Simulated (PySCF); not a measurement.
Gas-phase reaction: 5 SiH3 + 2 HF ⇌ SiHF2 + 4 SiH4

Energies from PySCF (xtb for GFN2), thermal terms from the rigid-rotor harmonic-oscillator model, ideal gas at 1 bar. † marks an energy on the PBE0/def2-TZVP geometry and frequencies; other levels use their own. MP2 freezes the core. Open shells (unrestricted): SiH3 (multiplicity 2), SiHF2 (multiplicity 2); the rest are closed-shell singlets. GFN2 has no spin-polarisation term. SiHF2: computed as isolated molecules; such fragments, hydroxides, amides, oligomers or adducts are transient or little studied in the gas. MP2 isn't extrapolated to the basis-set limit.

LDA/def2-TZVP† gives ΔH°(298 K) = -943 kJ.

**Question.** What do MP2/def2-TZVPP†, ωB97X-V/def2-TZVP†, GFN2-xTB give?

**Answer.** MP2/def2-TZVPP†: -894 kJ; ωB97X-V/def2-TZVP†: -938 kJ; GFN2-xTB: -1088 kJ. For scale, ΔH°(298 K) is -943 kJ at this level, -935 kJ at ωB97M-V/def2-TZVP†, and runs from -1088 to -783 kJ over the 20 levels computed.
